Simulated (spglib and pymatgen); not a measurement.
## LuAl3Ni2 in P6/mmm

Space group P6/mmm (No. 191); a = b = 8.863 Å, c = 4.023 Å, α = β = 90.00°, γ = 120.00°

```json
[
 {"atom": "Lu", "site": "1a", "symmetry": "6/mmm", "x": "0.0000", "y": "0.0000", "z": "0.0000"},
 {"atom": "Lu", "site": "2d", "symmetry": "-6m2", "x": "0.3333", "y": "0.6667", "z": "0.5000"},
 {"atom": "Al", "site": "3f", "symmetry": "mmm", "x": "0.0000", "y": "0.5000", "z": "0.0000"},
 {"atom": "Al", "site": "6k", "symmetry": "m2m", "x": "0.2980", "y": "0.2980", "z": "0.5000"},
 {"atom": "Ni", "site": "6l", "symmetry": "mm2", "x": "0.1806", "y": "0.3613", "z": "0.0000"}
]
```

All Ni atoms are moved by 0.15 Å along [010], the rest is kept.

**Question.** What space group results, and how do the sites split?

**Answer.** Orthorhombic, point group mm2 (order 4, from 24), Pearson symbol oS36. Sites in one of the equivalent settings:

Space group Amm2 (No. 38); a = 4.0225 Å, b = 15.3514 Å, c = 8.8631 Å, α = 90.00°, β = 90.00°, γ = 90.00°

```json
[
 {"atom": "Lu", "site": "2a", "symmetry": "mm2", "x": "0.0000", "y": "0.0000", "z": "0.0000"},
 {"atom": "Lu", "site": "4e", "symmetry": "m..", "x": "0.5000", "y": "0.1667", "z": "0.5000"},
 {"atom": "Al", "site": "4d", "symmetry": "m..", "x": "0.0000", "y": "0.2500", "z": "0.2500"},
 {"atom": "Al", "site": "2a", "symmetry": "mm2", "x": "0.0000", "y": "0.0000", "z": "0.5000"},
 {"atom": "Al", "site": "4e", "symmetry": "m..", "x": "0.5000", "y": "0.1490", "z": "0.1490"},
 {"atom": "Al", "site": "4e", "symmetry": "m..", "x": "0.5000", "y": "0.3510", "z": "0.3510"},
 {"atom": "Al", "site": "2b", "symmetry": "mm2", "x": "0.5000", "y": "0.5000", "z": "0.2020"},
 {"atom": "Al", "site": "2b", "symmetry": "mm2", "x": "0.5000", "y": "0.5000", "z": "0.7980"},
 {"atom": "Ni", "site": "4d", "symmetry": "m..", "x": "0.0000", "y": "0.0903", "z": "0.2879"},
 {"atom": "Ni", "site": "4d", "symmetry": "m..", "x": "0.0000", "y": "0.4097", "z": "0.2460"},
 {"atom": "Ni", "site": "4d", "symmetry": "m..", "x": "0.0000", "y": "0.1806", "z": "0.0169"}
]
```

Structure: Materials Project mp-1189515, relaxed with DFT. (spglib and pymatgen; tolerance 0.01 Å.)
